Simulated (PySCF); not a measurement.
C4H14AlN, triplet, geometry from GFN2-xTB (such geometries of metal compounds can be far from the true shape) (a higher spin typed on purpose: for a closed-shell molecule this is an excited state); PySCF with DF-PBE/6-311++G**.

Input for PySCF:
```python
from pyscf import gto, scf, dft

mol = gto.Mole()
mol.atom = '''
    Al    1.26522483   -0.09768023    1.35069104
    H     0.96269110   -1.68363731    1.24854830
    H     2.76599797   -0.44413377    0.62153364
    H     2.33581031    1.11430550    0.53148215
    C    -1.98319908   -0.40032117    0.86784726
    C    -1.16589855   -0.69906139   -0.37784145
    N     0.03266084    0.13266517   -0.48253855
    C     0.85102880   -0.35309999   -1.58008628
    C    -0.31110275    1.52771331   -0.69875170
    H    -1.30145698   -0.36783149    1.72463916
    H    -2.50903594    0.54848592    0.79559903
    H    -2.71631998   -1.18700835    1.02406371
    H    -0.82274197   -1.73413215   -0.32102100
    H    -1.78476675   -0.58776105   -1.28214376
    H     1.19461224   -1.35863238   -1.34003334
    H     1.72395345    0.28686064   -1.68980496
    H     0.29735809   -0.37478621   -2.52589938
    H    -0.92675759    1.66126393   -1.59591760
    H    -0.84740729    1.91202951    0.16711028
    H     0.60654401    2.10477956   -0.80637713
'''
mol.basis = '6-311++g**'
mol.spin = 2
mol.verbose = 4
mol.build()

mf = dft.UKS(mol)
mf.xc = 'pbe'
mf = mf.density_fit(auxbasis='def2-universal-jkfit')
mf.kernel()
```

Problem. Predict the main parts of the log of this PySCF run.

Solution. 
```
PySCF version 2.14.0

[INPUT] verbose = 4
[INPUT] num. atoms = 20
[INPUT] num. electrons = 58
[INPUT] charge = 0
[INPUT] spin (= nelec alpha-beta = 2S) = 2
[INPUT] symmetry False subgroup None
[INPUT] Mole.unit = angstrom
[INPUT] Symbol           X                Y                Z      unit          X                Y                Z       unit  Magmom
[INPUT]  1 Al     1.265224830000  -0.097680230000   1.350691040000 AA    2.390928414699  -0.184588882485   2.552436144504 Bohr   0.0
[INPUT]  2 H      0.962691100000  -1.683637310000   1.248548300000 AA    1.819222521556  -3.181613408999   2.359414340291 Bohr   0.0
[INPUT]  3 H      2.765997970000  -0.444133770000   0.621533640000 AA    5.226978624403  -0.839291187971   1.174528356804 Bohr   0.0
[INPUT]  4 H      2.335810310000   1.114305500000   0.531482150000 AA    4.414041764835   2.105732214097   1.004355703595 Bohr   0.0
[INPUT]  5 C     -1.983199080000  -0.400321170000   0.867847260000 AA   -3.747703111689  -0.756497373165   1.639993639354 Bohr   0.0
[INPUT]  6 C     -1.165898550000  -0.699061390000  -0.377841450000 AA   -2.203228948528  -1.321034571358  -0.714016859009 Bohr   0.0
[INPUT]  7 N      0.032660840000   0.132665170000  -0.482538550000 AA    0.061720042598   0.250700837569  -0.911865704045 Bohr   0.0
[INPUT]  8 C      0.851028800000  -0.353099990000  -1.580086280000 AA    1.608211356117  -0.667262275687  -2.985930322383 Bohr   0.0
[INPUT]  9 C     -0.311102750000   1.527713310000  -0.698751700000 AA   -0.587898994099   2.886959752753  -1.320449342074 Bohr   0.0
[INPUT] 10 H     -1.301456980000  -0.367831490000   1.724639160000 AA   -2.459397255104  -0.695100776091   3.259095676100 Bohr   0.0
[INPUT] 11 H     -2.509035940000   0.548485920000   0.795599030000 AA   -4.741390763291   1.036488171980   1.503464271670 Bohr   0.0
[INPUT] 12 H     -2.716319980000  -1.187008350000   1.024063710000 AA   -5.133100828884  -2.243120689072   1.935199946006 Bohr   0.0
[INPUT] 13 H     -0.822741970000  -1.734132150000  -0.321021000000 AA   -1.554756994485  -3.277034827303  -0.606641770234 Bohr   0.0
[INPUT] 14 H     -1.784766750000  -0.587761050000  -1.282143760000 AA   -3.372720353730  -1.110707411187  -2.422900558720 Bohr   0.0
[INPUT] 15 H      1.194612240000  -1.358632380000  -1.340033340000 AA    2.257489958653  -2.567443102166  -2.532296010386 Bohr   0.0
[INPUT] 16 H      1.723953450000   0.286860640000  -1.689804960000 AA    3.257799871999   0.542088045517  -3.193268578332 Bohr   0.0
[INPUT] 17 H      0.297358090000  -0.374786210000  -2.525899380000 AA    0.561925351024  -0.708243292164  -4.773258046409 Bohr   0.0
[INPUT] 18 H     -0.926757590000   1.661263930000  -1.595917600000 AA   -1.751318028962   3.139333848319  -3.015847181373 Bohr   0.0
[INPUT] 19 H     -0.847407290000   1.912029510000   0.167110280000 AA   -1.601367694060   3.613212115986   0.315792661799 Bohr   0.0
[INPUT] 20 H      0.606544010000   2.104779560000  -0.806377130000 AA    1.146202061395   3.977456920983  -1.523831928813 Bohr   0.0

nuclear repulsion = 328.372130805198
number of shells = 134
number of NR pGTOs = 350
number of NR cGTOs = 238
basis = 6-311++g**
ecp = {}

******** <class 'pyscf.df.df_jk.DFUKS'> ********
method = DFUKS
initial guess = minao
damping factor = 0
level_shift factor = 0
DIIS = <class 'pyscf.scf.diis.CDIIS'>
diis_start_cycle = 1
diis_space = 8
diis_damp = 0
SCF conv_tol = 1e-09
SCF conv_tol_grad = None
SCF max_cycles = 50
direct_scf = False
number electrons alpha = 30  beta = 28
XC library pyscf.dft.libxc version 7.1.2
    S. Lehtola, C. Steigemann, M. J. T. Oliveira, and M. A. L. Marques,  SoftwareX 7, 1–5 (2018)
XC functionals = pbe
    J. P. Perdew, K. Burke, and M. Ernzerhof,  Phys. Rev. Lett. 77, 3865 (1996)
    J. P. Perdew, K. Burke, and M. Ernzerhof,  Phys. Rev. Lett. 78, 1396 (1997)
    J. P. Perdew, K. Burke, and M. Ernzerhof,  Phys. Rev. Lett. 77, 3865 (1996)
    J. P. Perdew, K. Burke, and M. Ernzerhof,  Phys. Rev. Lett. 78, 1396 (1997)
radial grids:
    Treutler-Ahlrichs [JCP 102, 346 (1995); DOI:10.1063/1.469408] (M4) radial grids

becke partition: Becke, JCP 88, 2547 (1988); DOI:10.1063/1.454033
pruning grids: <function nwchem_prune>
grids dens level: 3
symmetrized grids: False
atomic radii adjust function: <function treutler_atomic_radii_adjust>
small_rho_cutoff = 0
Set gradient conv threshold to 3.16228e-05
tot grids = 226872
init E= -457.597843214189

cycle= 1 E= -457.420652015513  delta_E= 0.177  |g|= 0.372  |ddm|= 3.22

cycle= 2 E= -457.355459235693  delta_E= 0.0652  |g|= 0.506  |ddm|= 2.03

cycle= 3 E= -457.495380546071  delta_E= -0.14  |g|= 0.0585  |ddm|= 1.04

cycle= 4 E= -457.496876056293  delta_E= -0.0015  |g|= 0.0337  |ddm|= 0.317

cycle= 5 E= -457.497369837456  delta_E= -0.000494  |g|= 0.0119  |ddm|= 0.0684

cycle= 6 E= -457.497423250042  delta_E= -5.34e-05  |g|= 0.00376  |ddm|= 0.0314

cycle= 7 E= -457.497430024793  delta_E= -6.77e-06  |g|= 0.00115  |ddm|= 0.0135

cycle= 8 E= -457.49743067187  delta_E= -6.47e-07  |g|= 0.000441  |ddm|= 0.00383

cycle= 9 E= -457.497430794105  delta_E= -1.22e-07  |g|= 7.33e-05  |ddm|= 0.00198

cycle= 10 E= -457.497430797677  delta_E= -3.57e-09  |g|= 3.16e-05  |ddm|= 0.000486

cycle= 11 E= -457.49743079842  delta_E= -7.43e-10  |g|= 1.53e-05  |ddm|= 0.000237

Extra cycle  E= -457.497430798218  delta_E= 2.02e-10  |g|= 2.29e-05  |ddm|= 0.000187
converged SCF energy = -457.497430798218  <S^2> = 2.0040317  2S+1 = 3.0026866
```
